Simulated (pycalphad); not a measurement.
Source of the numbers: pycalphad with the COST 507 light-alloy database (1999); pressure 1 atm. The data set is of 1999 and partly superseded. Diffusion is slow at the low end, where real alloys seldom reach equilibrium.

Q: How does the equilibrium phase assembly of Al-1.2W (at.%) change on cooling from 1850 K to 500 K?

A: 
| T (K) | phases above | phases below |
|---|---|---|
| 1343.5 | liquid | AL4W + liquid |
| 1150 ± 1 | AL4W + liquid | AL5W + liquid |
| 969.5 | AL5W + liquid | AL12W + liquid |
| 933.6 | AL12W + liquid | AL12W + fcc |
Changes were sought between steps of 75 K, so a narrower field can be missed.

Database names, with the compositions (at.%) that they take in these runs: AL4W: Al 80 W 20; AL5W: Al 83 W 17; AL12W: Al 92 W 8.
